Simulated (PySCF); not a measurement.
Br3Si (SMILES Br[Si](Br)Br), doublet, geometry from GFN2-xTB; PySCF with DF-BLYP/6-31G*.

PySCF was given this input:
```python
from pyscf import gto, scf, dft

mol = gto.Mole()
mol.atom = '''
    Br    1.96687581   -0.71240256   -0.08688286
    Si   -0.00858318   -0.01614062    0.70816416
    Br   -1.60018890   -1.34245608   -0.14447715
    Br   -0.36325364    2.06131489   -0.05190566
'''
mol.basis = '6-31g*'
mol.spin = 1
mol.verbose = 4
mol.build()

mf = dft.UKS(mol)
mf.xc = 'blyp'
mf = mf.density_fit(auxbasis='def2-universal-jkfit')
mf.kernel()
mf.analyze()
```

The log (banner, timings and long lists left out):

```
PySCF version 2.14.0

[INPUT] verbose = 4
[INPUT] num. atoms = 4
[INPUT] num. electrons = 119
[INPUT] charge = 0
[INPUT] spin (= nelec alpha-beta = 2S) = 1
[INPUT] symmetry False subgroup None
[INPUT] Mole.unit = angstrom
[INPUT] Symbol           X                Y                Z      unit          X                Y                Z       unit  Magmom
[...]
nuclear repulsion = 884.024168883971
number of shells = 44
number of NR pGTOs = 336
number of NR cGTOs = 114
basis = 6-31g*
ecp = {}

******** <class 'pyscf.df.df_jk.DFUKS'> ********
method = DFUKS
initial guess = minao
damping factor = 0
level_shift factor = 0
DIIS = <class 'pyscf.scf.diis.CDIIS'>
diis_start_cycle = 1
diis_space = 8
diis_damp = 0
SCF conv_tol = 1e-09
SCF conv_tol_grad = None
SCF max_cycles = 50
direct_scf = False
number electrons alpha = 60  beta = 59
XC library pyscf.dft.libxc version 7.1.2
    S. Lehtola, C. Steigemann, M. J. T. Oliveira, and M. A. L. Marques,  SoftwareX 7, 1–5 (2018)
XC functionals = blyp
    A. D. Becke,  Phys. Rev. A 38, 3098 (1988)
    C. Lee, W. Yang, and R. G. Parr,  Phys. Rev. B 37, 785 (1988)
    B. Miehlich, A. Savin, H. Stoll, and H. Preuss,  Chem. Phys. Lett. 157, 200 (1989)
radial grids:
    Treutler-Ahlrichs [JCP 102, 346 (1995); DOI:10.1063/1.469408] (M4) radial grids

becke partition: Becke, JCP 88, 2547 (1988); DOI:10.1063/1.454033
pruning grids: <function nwchem_prune>
grids dens level: 3
symmetrized grids: False
atomic radii adjust function: <function treutler_atomic_radii_adjust>
small_rho_cutoff = 0
Set gradient conv threshold to 3.16228e-05
tot grids = 80456
init E= -8008.40633596917

cycle= 1 E= -8011.14177913672  delta_E= -2.74  |g|= 0.274  |ddm|= 1.87
cycle= 2 E= -8010.99814489572  delta_E= 0.144  |g|= 0.506  |ddm|= 1.15
cycle= 3 E= -8011.18125030151  delta_E= -0.183  |g|= 0.101  |ddm|= 0.846
cycle= 4 E= -8011.18505156909  delta_E= -0.0038  |g|= 0.0058  |ddm|= 0.0999
cycle= 5 E= -8011.18506927107  delta_E= -1.77e-05  |g|= 0.00293  |ddm|= 0.0153
cycle= 6 E= -8011.18507475246  delta_E= -5.48e-06  |g|= 0.000757  |ddm|= 0.006
cycle= 7 E= -8011.18507503371  delta_E= -2.81e-07  |g|= 0.000201  |ddm|= 0.00149
cycle= 8 E= -8011.18507506559  delta_E= -3.19e-08  |g|= 3.08e-05  |ddm|= 0.000452
cycle= 9 E= -8011.18507506626  delta_E= -6.68e-10  |g|= 1.01e-05  |ddm|= 5.98e-05
Extra cycle  E= -8011.18507506623  delta_E= 2.73e-11  |g|= 1.23e-05  |ddm|= 3.43e-05
converged SCF energy = -8011.18507506623  <S^2> = 0.7515741  2S+1 = 2.0015735
**** SCF Summaries ****
Total Energy =                       -8011.185075066234276
Nuclear Repulsion Energy =             884.024168883970901
One-electron Energy =               -12909.243083789368029
Two-electron Energy =                 4014.033839839162738
Two-electron Coulomb Energy =         4308.941681928899925
DFT Exchange-Correlation Energy =     -294.907842089737358
**** MO energy ****
                             alpha | beta                alpha | beta
[...]
To work with the spin densities directly, `use mulliken_meta_spin()` only printing them here.

 ** Mulliken spin pop alpha/beta on meta-lowdin orthogonal AOs **
 ** Mulliken Spin Density (per AO)  **
spin_pop of  0 Br 1s        0.00000
spin_pop of  0 Br 2s        0.00000
spin_pop of  0 Br 3s       -0.00002
spin_pop of  0 Br 4s        0.00017
spin_pop of  0 Br 5s        0.00032
spin_pop of  0 Br 2px       0.00000
spin_pop of  0 Br 2py       0.00000
spin_pop of  0 Br 2pz       0.00000
spin_pop of  0 Br 3px       0.00001
spin_pop of  0 Br 3py       0.00000
spin_pop of  0 Br 3pz       0.00002
spin_pop of  0 Br 4px       0.02634
spin_pop of  0 Br 4py       0.00111
spin_pop of  0 Br 4pz       0.09905
spin_pop of  0 Br 5px       0.00008
spin_pop of  0 Br 5py       0.00003
spin_pop of  0 Br 5pz       0.00094
spin_pop of  0 Br 3dxy     -0.00000
spin_pop of  0 Br 3dyz     -0.00001
spin_pop of  0 Br 3dz^2    -0.00001
spin_pop of  0 Br 3dxz     -0.00001
spin_pop of  0 Br 3dx2-y2   -0.00000
spin_pop of  0 Br 4dxy     -0.00002
spin_pop of  0 Br 4dyz     -0.00001
spin_pop of  0 Br 4dz^2     0.00008
spin_pop of  0 Br 4dxz     -0.00023
spin_pop of  0 Br 4dx2-y2   -0.00003
spin_pop of  0 Br 5dxy      0.00000
spin_pop of  0 Br 5dyz      0.00000
spin_pop of  0 Br 5dz^2     0.00001
spin_pop of  0 Br 5dxz      0.00001
spin_pop of  0 Br 5dx2-y2    0.00000
spin_pop of  1 Si 1s        0.00000
spin_pop of  1 Si 2s       -0.00000
spin_pop of  1 Si 3s        0.25944
spin_pop of  1 Si 4s        0.00374
spin_pop of  1 Si 2px      -0.00000
spin_pop of  1 Si 2py      -0.00000
spin_pop of  1 Si 2pz       0.00001
spin_pop of  1 Si 3px       0.00403
spin_pop of  1 Si 3py       0.00415
spin_pop of  1 Si 3pz       0.34370
spin_pop of  1 Si 4px      -0.00005
spin_pop of  1 Si 4py      -0.00005
spin_pop of  1 Si 4pz       0.00052
spin_pop of  1 Si 3dxy     -0.00002
spin_pop of  1 Si 3dyz     -0.00039
spin_pop of  1 Si 3dz^2     0.00187
spin_pop of  1 Si 3dxz     -0.00041
spin_pop of  1 Si 3dx2-y2   -0.00005
spin_pop of  2 Br 1s        0.00000
spin_pop of  2 Br 2s        0.00000
spin_pop of  2 Br 3s       -0.00002
spin_pop of  2 Br 4s        0.00017
spin_pop of  2 Br 5s        0.00032
spin_pop of  2 Br 2px       0.00000
spin_pop of  2 Br 2py       0.00000
spin_pop of  2 Br 2pz       0.00000
spin_pop of  2 Br 3px       0.00001
spin_pop of  2 Br 3py       0.00000
spin_pop of  2 Br 3pz       0.00002
spin_pop of  2 Br 4px       0.01505
spin_pop of  2 Br 4py       0.00928
spin_pop of  2 Br 4pz       0.10218
spin_pop of  2 Br 5px       0.00006
spin_pop of  2 Br 5py       0.00005
spin_pop of  2 Br 5pz       0.00094
spin_pop of  2 Br 3dxy     -0.00000
spin_pop of  2 Br 3dyz     -0.00001
spin_pop of  2 Br 3dz^2    -0.00001
spin_pop of  2 Br 3dxz     -0.00001
spin_pop of  2 Br 3dx2-y2   -0.00000
spin_pop of  2 Br 4dxy     -0.00004
spin_pop of  2 Br 4dyz     -0.00010
spin_pop of  2 Br 4dz^2     0.00008
spin_pop of  2 Br 4dxz     -0.00015
spin_pop of  2 Br 4dx2-y2   -0.00000
spin_pop of  2 Br 5dxy     -0.00000
spin_pop of  2 Br 5dyz      0.00001
spin_pop of  2 Br 5dz^2     0.00001
spin_pop of  2 Br 5dxz      0.00001
spin_pop of  2 Br 5dx2-y2    0.00000
spin_pop of  3 Br 1s        0.00000
spin_pop of  3 Br 2s        0.00000
spin_pop of  3 Br 3s       -0.00002
spin_pop of  3 Br 4s        0.00017
spin_pop of  3 Br 5s        0.00032
spin_pop of  3 Br 2px       0.00000
spin_pop of  3 Br 2py       0.00000
spin_pop of  3 Br 2pz       0.00000
spin_pop of  3 Br 3px      -0.00000
spin_pop of  3 Br 3py       0.00001
spin_pop of  3 Br 3pz       0.00002
spin_pop of  3 Br 4px      -0.00089
spin_pop of  3 Br 4py       0.03022
spin_pop of  3 Br 4pz       0.09717
spin_pop of  3 Br 5px       0.00002
spin_pop of  3 Br 5py       0.00008
spin_pop of  3 Br 5pz       0.00095
spin_pop of  3 Br 3dxy     -0.00000
spin_pop of  3 Br 3dyz     -0.00001
spin_pop of  3 Br 3dz^2    -0.00001
spin_pop of  3 Br 3dxz     -0.00000
spin_pop of  3 Br 3dx2-y2   -0.00000
spin_pop of  3 Br 4dxy     -0.00001
spin_pop of  3 Br 4dyz     -0.00025
spin_pop of  3 Br 4dz^2     0.00008
spin_pop of  3 Br 4dxz      0.00001
spin_pop of  3 Br 4dx2-y2   -0.00005
spin_pop of  3 Br 5dxy      0.00000
spin_pop of  3 Br 5dyz      0.00001
spin_pop of  3 Br 5dz^2     0.00001
spin_pop of  3 Br 5dxz      0.00000
spin_pop of  3 Br 5dx2-y2   -0.00000
 ** Mulliken Spin Density (per atom)  **
spin density of  0 Br =      0.12784
spin density of  1 Si =      0.61648
spin density of  2 Br =      0.12784
spin density of  3 Br =      0.12784
 ** Mulliken pop alpha/beta on meta-lowdin orthogonal AOs **
 ** Mulliken pop       alpha | beta **
In total            60.00000 | 59.00000
 ** Mulliken atomic charges   ( Nelec_alpha | Nelec_beta ) **
charge of  0Br =     -0.17182  (    17.64983     17.52199 )
charge of  1Si =      0.51546  (     7.05051      6.43403 )
charge of  2Br =     -0.17182  (    17.64983     17.52199 )
charge of  3Br =     -0.17183  (    17.64983     17.52199 )
Dipole moment(X, Y, Z, Debye): -0.00750, -0.01408,  0.61715
```
